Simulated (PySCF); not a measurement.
Gas-phase reaction: 2 AlCl2NH2 → 2 AlH + N2H2 + 4 Cl

Method: PySCF energies (xtb for GFN2) plus ideal-gas RRHO corrections (1 bar). † marks an energy on the PBE0/def2-TZVP geometry and frequencies; other levels use their own. MP2 and CCSD(T) freeze the core. Open shells (unrestricted): Cl (multiplicity 2); the rest are closed-shell singlets. GFN2 has no spin-polarisation term. Spin-orbit splitting is ignored; it lowers the true energy and changes the entropy of Cl. AlCl2NH2: computed as isolated molecules; such fragments, hydroxides, amides, oligomers or adducts are transient or little studied in the gas. MP2 isn't extrapolated to the basis-set limit. CCSD(T) isn't extrapolated to the basis-set limit.

```
level              ΔH°(298 K), kJ
-----------------  --------------
CCSD(T)/def2-SVP†      (withheld)
GFN2-xTB               (withheld)
MP2/def2-TZVPP†              2248
PBE/def2-SVP                 2132
PBE/def2-TZVP†         (withheld)
PBE0/def2-SVP†               2144
```

**Question.** Complete the blanks.

**Answer.** 
- CCSD(T)/def2-SVP†, ΔH°(298 K), kJ: 1991
- GFN2-xTB, ΔH°(298 K), kJ: 2268
- PBE/def2-TZVP†, ΔH°(298 K), kJ: 2138
